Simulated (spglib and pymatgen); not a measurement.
This cell was written in a non-standard basis with a shifted origin.

```cif
data_B4Fe2Nb4
_chemical_formula_sum 'B4 Fe2 Nb4'
_space_group_name_H-M_alt 'P 1'
_space_group_IT_number 1
_cell_length_a 3.40403
_cell_length_b 5.75646
_cell_length_c 8.82389
_cell_angle_alpha 49.279
_cell_angle_beta 112.692
_cell_angle_gamma 90.000
loop_
_space_group_symop_operation_xyz
  'x, y, z'
loop_
_atom_site_label
_atom_site_type_symbol
_atom_site_fract_x
_atom_site_fract_y
_atom_site_fract_z
_atom_site_occupancy
B1 B 0.07011 0.55249 0.98106 1
B2 B 0.57011 0.78181 0.48106 1
B3 B 0.84079 0.01113 0.75174 1
B4 B 0.34079 0.78181 0.25174 1
Fe1 Fe 0.95545 0.28181 0.86640 1
Fe2 Fe 0.45545 0.28181 0.36640 1
Nb1 Nb 0.13515 0.42241 0.54610 1
Nb2 Nb 0.63515 0.78181 0.04610 1
Nb3 Nb 0.77575 0.14121 0.18670 1
Nb4 Nb 0.27575 0.78181 0.68670 1
```

Problem. Determine the space group and list the independent atoms.

Solution. Tetragonal, point group 4/mmm, Pearson symbol tP10; the primitive cell holds 10 atoms. Sites, in one of the equivalent choices of origin:

Space group P4/mbm (No. 127); a = b = 5.7565 Å, c = 3.4040 Å, α = β = γ = 90.00°

| atom | site | symmetry | x | y | z |
|---|---|---|---|---|---|
| Nb | 4h | m.2m | 0.1797 | 0.3203 | 0.5000 |
| Fe | 2a | 4/m.. | 0.0000 | 0.0000 | 0.0000 |
| B | 4g | m.2m | 0.3853 | 0.1147 | 0.0000 |

Structure: Materials Project mp-1086660, relaxed with DFT. (spglib and pymatgen; tolerance 0.01 Å.)
